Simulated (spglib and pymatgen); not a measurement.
## Tc2N in P6₃/mmc

```cif
data_N2Tc4
_chemical_formula_sum 'Tc4 N2'
_space_group_name_H-M_alt 'P63/mmc'
_space_group_IT_number 194
_space_group_name_Hall '-P 6c 2c'
_cell_length_a 2.82470
_cell_length_b 2.82470
_cell_length_c 9.68079
_cell_angle_alpha 90.000
_cell_angle_beta 90.000
_cell_angle_gamma 120.000
loop_
_atom_site_label
_atom_site_type_symbol
_atom_site_symmetry_multiplicity
_atom_site_Wyckoff_symbol
_atom_site_fract_x
_atom_site_fract_y
_atom_site_fract_z
_atom_site_occupancy
Tc1 Tc 4 f 0.33333 0.66667 0.10755 1
N1 N 2 d 0.66667 0.33333 0.25000 1
```

What layers does a cut along (100) meet, and what is the surface unit cell?

Surface mesh 2.825 Å × 9.681 Å, angle 90.0°, area 27.35 Å². The stacking repeats (up to a lateral shift) every 2.446 Å. Layers (atoms within 0.1 Å grouped), per mesh:

```csv
layer,height (Å),atoms,gap to next (Å)
1,0.00,N Tc2,0.82
2,0.82,N Tc2,1.63
```

Coordinates from mp-1019316 of the Materials Project (computed, not measured). By spglib and pymatgen, symprec 0.01 Å.
